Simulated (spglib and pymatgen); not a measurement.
Space group C2/c (No. 15); a = 7.327 Å, b = 8.216 Å, c = 9.865 Å, α = 90.00°, β = 111.78°, γ = 90.00°

```json
[
 {"atom": "Cu", "site": "8f", "symmetry": "1", "x": "0.0324", "y": "0.3171", "z": "0.4904"},
 {"atom": "As", "site": "8f", "symmetry": "1", "x": "0.1971", "y": "0.0133", "z": "0.7054"},
 {"atom": "O", "site": "8f", "symmetry": "1", "x": "0.1089", "y": "0.5012", "z": "0.1325"},
 {"atom": "O", "site": "8f", "symmetry": "1", "x": "0.1617", "y": "0.1593", "z": "0.1116"},
 {"atom": "O", "site": "8f", "symmetry": "1", "x": "0.2654", "y": "0.3291", "z": "0.3905"},
 {"atom": "O", "site": "4e", "symmetry": "2", "x": "0.0000", "y": "0.0813", "z": "0.7500"}
]
```

Q: Generate every atomic position in the conventional cell.

A: 44 atoms, in fractional coordinates:

```csv
atom,x,y,z
Cu,0.0324,0.3171,0.4904
Cu,0.0324,0.6829,0.9904
Cu,0.4676,0.1829,0.5096
Cu,0.4676,0.8171,0.0096
Cu,0.5324,0.1829,0.9904
Cu,0.5324,0.8171,0.4904
Cu,0.9676,0.3171,0.0096
Cu,0.9676,0.6829,0.5096
As,0.1971,0.0133,0.7054
As,0.1971,0.9867,0.2054
As,0.3029,0.4867,0.2946
As,0.3029,0.5133,0.7946
As,0.6971,0.4867,0.2054
As,0.6971,0.5133,0.7054
As,0.8029,0.0133,0.7946
As,0.8029,0.9867,0.2946
O,0.1089,0.4988,0.6325
O,0.1089,0.5012,0.1325
O,0.3911,0.0012,0.3675
O,0.3911,0.9988,0.8675
O,0.6089,0.0012,0.1325
O,0.6089,0.9988,0.6325
O,0.8911,0.4988,0.8675
O,0.8911,0.5012,0.3675
O,0.1617,0.1593,0.1116
O,0.1617,0.8407,0.6116
O,0.3383,0.3407,0.8884
O,0.3383,0.6593,0.3884
O,0.6617,0.3407,0.6116
O,0.6617,0.6593,0.1116
O,0.8383,0.1593,0.3884
O,0.8383,0.8407,0.8884
O,0.2346,0.1709,0.6095
O,0.2346,0.8291,0.1095
O,0.2654,0.3291,0.3905
O,0.2654,0.6709,0.8905
O,0.7346,0.3291,0.1095
O,0.7346,0.6709,0.6095
O,0.7654,0.1709,0.8905
O,0.7654,0.8291,0.3905
O,0.0000,0.0813,0.7500
O,0.0000,0.9187,0.2500
O,0.5000,0.4187,0.2500
O,0.5000,0.5813,0.7500
```

Coordinates from mp-554298 of the Materials Project (computed, not measured). Analysis: spglib and pymatgen, 0.01 Å.
